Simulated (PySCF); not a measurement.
Gas-phase reaction: 2 N2 + SiH4 + 2 H2 ⇌ Si(NH2)4

Energies from PySCF (xtb for GFN2), thermal terms from the rigid-rotor harmonic-oscillator model, ideal gas at 1 bar. † marks an energy on the PBE0/def2-TZVP geometry and frequencies; other levels use their own. All species are closed-shell singlets. Si(NH2)4: computed as isolated molecules; such fragments, hydroxides, amides, oligomers or adducts are transient or little studied in the gas.

| level | ΔH°(298 K), kJ |
|---|---|
| GFN2-xTB | ? |
| M06-2X/def2-TZVP† | ? |
| PBE/def2-SVP | -365 |
| PBE/def2-TZVP† | -396 |
| PBE0/def2-TZVP | -443 |
| r2SCAN/def2-TZVP† | ? |
| ωB97M-V/def2-TZVP† | ? |
| ωB97X-V/def2-TZVP† | -401 |

Q: Some entries are withheld; supply them.

A: 
- GFN2-xTB, ΔH°(298 K), kJ: -655
- M06-2X/def2-TZVP†, ΔH°(298 K), kJ: -425
- r2SCAN/def2-TZVP†, ΔH°(298 K), kJ: -435
- ωB97M-V/def2-TZVP†, ΔH°(298 K), kJ: -409
